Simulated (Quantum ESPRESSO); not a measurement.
Cs2KSbF6: field gradients at the nuclei

```xyz
10
Lattice="0.0000 4.8215 4.8215 4.8215 0.0000 4.8215 4.8215 4.8215 0.0000" Properties=species:S:1:pos:R:3 pbc="T T T"
K      4.8215     4.8215     4.8215
Cs     7.2322     7.2322     7.2322
Cs     2.4107     2.4107     2.4107
Sb     0.0000     0.0000     0.0000
F      2.2147     4.8215     4.8215
F      7.4282     4.8215     4.8215
F      4.8215     2.2147     4.8215
F      4.8215     7.4282     4.8215
F      4.8215     4.8215     2.2147
F      4.8215     4.8215     7.4282
```
The cell comes from the Materials Project (a computed structure). It is Cs2KSbF6 in Fm-3m; whether this form has been observed was not checked. Stability against distortions was not tested.

Computed: field gradients by a PBE PAW density (pw.x of a modified build of Quantum ESPRESSO, JTH datasets) with the all-electron reconstruction of Petrilli and co-workers, 22.5 Ha, k-mesh 4×4×4 through Γ.

```json
[
 {"site": "K (atom 1)", "site symmetry": "m-3m", "Vzz (a.u.)": "0", "η_Q": "–", "∣C_Q∣ (MHz)": "0 (³⁹K)"},
 {"site": "Cs (atoms 2, 3)", "site symmetry": "-43m", "Vzz (a.u.)": "0", "η_Q": "–", "∣C_Q∣ (MHz)": "0 (¹³³Cs)"},
 {"site": "Sb (atom 4)", "site symmetry": "m-3m", "Vzz (a.u.)": "0", "η_Q": "–", "∣C_Q∣ (MHz)": "0 (¹²¹Sb)"},
 {"site": "F (atoms 5, 6, 7, 8, 9, 10)", "site symmetry": "4mm", "Vzz (a.u.)": "0.505", "η_Q": "0.00", "∣C_Q∣ (MHz)": "–"}
]
```

Quadrupole moments taken as inputs (sizes, barn, from the tables of PySCF and pymatgen): ³⁹K 0.0585, ¹³³Cs 0.00343, ¹²¹Sb 0.543.

Convention: |Vzz| is the largest principal value, η_Q = (Vxx − Vyy)/Vzz, |C_Q| = |eQVzz/h|. Cores are frozen. Against all-electron runs on small test molecules, this scheme's |Vzz| missed by −6 to +4 % (−29 % in KF) on F.
